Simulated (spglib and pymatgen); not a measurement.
```cif
data_As16Na8Sr12
_chemical_formula_sum 'Na8 Sr12 As16'
_space_group_name_H-M_alt 'P21/c'
_space_group_IT_number 14
_space_group_name_Hall '-P 2ybc'
_cell_length_a 8.27278
_cell_length_b 7.52903
_cell_length_c 17.63805
_cell_angle_alpha 90.000
_cell_angle_beta 117.883
_cell_angle_gamma 90.000
loop_
_atom_site_label
_atom_site_type_symbol
_atom_site_symmetry_multiplicity
_atom_site_Wyckoff_symbol
_atom_site_fract_x
_atom_site_fract_y
_atom_site_fract_z
_atom_site_occupancy
Na1 Na 4 e 0.23560 0.35530 0.24850 1
Na2 Na 4 e 0.29540 0.68340 0.12400 1
Sr1 Sr 4 e 0.20590 0.02380 0.40060 1
Sr2 Sr 4 e 0.08980 0.52390 0.40010 1
Sr3 Sr 4 e 0.44800 0.17910 0.12910 1
As1 As 4 e 0.49480 0.35120 0.46270 1
As2 As 4 e 0.06930 0.35410 0.03720 1
As3 As 4 e 0.12290 0.74020 0.25100 1
As4 As 4 e 0.66830 0.48060 0.25030 1
```

Problem. How many optical modes are there at Γ, of which symmetry, and which show in IR and Raman spectra?

Solution. Point group 2/m, 36 atoms in the primitive cell, 108 modes. Γ = 27Ag + 27Bg + 27Au + 27Bu. Acoustic: Au + 2Bu. IR active: 26Au + 25Bu. Raman active: 27Ag + 27Bg. Silent: none. (Labels as in phonopy's character tables, standard setting.)

Coordinates from mp-1221310 of the Materials Project (computed, not measured). Analysis: spglib and pymatgen, 0.01 Å.
